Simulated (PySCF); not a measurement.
Gas-phase reaction: NH3 + SiH ⇌ H2SiNH + H

Method: PySCF energies plus ideal-gas RRHO corrections (1 bar). † marks an energy on the PBE0/def2-TZVP geometry and frequencies; other levels use their own. MP2 and CCSD(T) freeze the core. Open shells (unrestricted): SiH (multiplicity 2), H (multiplicity 2); the rest are closed-shell singlets. Spin-orbit splitting is ignored; it lowers the true energy and changes the entropy of SiH. H2SiNH: computed as isolated molecules; such fragments, hydroxides, amides, oligomers or adducts are transient or little studied in the gas. MP2 isn't extrapolated to the basis-set limit. CCSD(T) isn't extrapolated to the basis-set limit. Warning, large T1 diagnostic: H2SiNH (CCSD(T)/def2-SVP†).

```tsv
level	ΔH°(298 K), kJ
CCSD(T)/def2-SVP†	?
HF/def2-TZVP†	80
MP2/def2-TZVPP†	29
PBE/def2-SVP	?
PBE/def2-TZVP†	44
PBE0/def2-SVP†	64
PBE0/def2-TZVP	58
r2SCAN/def2-TZVP†	?
LDA/def2-TZVP†	?
```

Question: Complete the blanks.

Answer: 
- CCSD(T)/def2-SVP†, ΔH°(298 K), kJ: 70
- PBE/def2-SVP, ΔH°(298 K), kJ: 43
- r2SCAN/def2-TZVP†, ΔH°(298 K), kJ: 40
- LDA/def2-TZVP†, ΔH°(298 K), kJ: 35
